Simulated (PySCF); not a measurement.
Gas-phase reaction: Zn(OH)₂ + NO = Zn + NH₂ + 3 O

Energies from PySCF, thermal terms from the rigid-rotor harmonic-oscillator model, ideal gas at 1 bar. † marks an energy on the PBE0/def2-TZVP geometry and frequencies; other levels use their own. 6-31G* has spherical d functions here. Open shells (unrestricted): NO (multiplicity 2, electronic degeneracy 4), NH₂ (multiplicity 2), O (multiplicity 3, electronic degeneracy 9); the rest are closed-shell singlets. Spin-orbit splitting is ignored; it lowers the true energy and changes the entropy of NO, O. B3LYP is the form with VWN-RPA correlation. Zn: all electrons, no relativistic terms. No R ln 2 is added for the mirror-image form of Zn(OH)₂. Zn(OH)₂: computed as isolated molecules; such fragments, hydroxides, amides, oligomers or adducts are transient or little studied in the gas. The harmonic model lacks anharmonicity and excited electronic states, which grow with temperature; levels with a mode under 35 cm⁻¹ are left out.

ΔH° and ΔS° at 298 K: B3LYP/6-31G* 1377 kJ, 344 J/K; B3LYP/def2-TZVP† 1300 kJ, 344 J/K; BLYP/def2-TZVP† 1358 kJ, 344 J/K.

Q: With the heat capacities included, give log10 K (1 bar) at 1000, 1200, 1600, 2000, 2500 K from B3LYP/6-31G*, B3LYP/def2-TZVP†, BLYP/def2-TZVP†.

A: 
| T (K) | B3LYP/6-31G* | B3LYP/def2-TZVP† | BLYP/def2-TZVP† |
|---|---|---|---|
| 1000 | -53.7 | -49.7 | -52.7 |
| 1200 | -41.6 | -38.3 | -40.8 |
| 1600 | -26.6 | -24.1 | -26.0 |
| 2000 | -17.6 | -15.6 | -17.1 |
| 2500 | -10.4 | -8.8 | -10.0 |
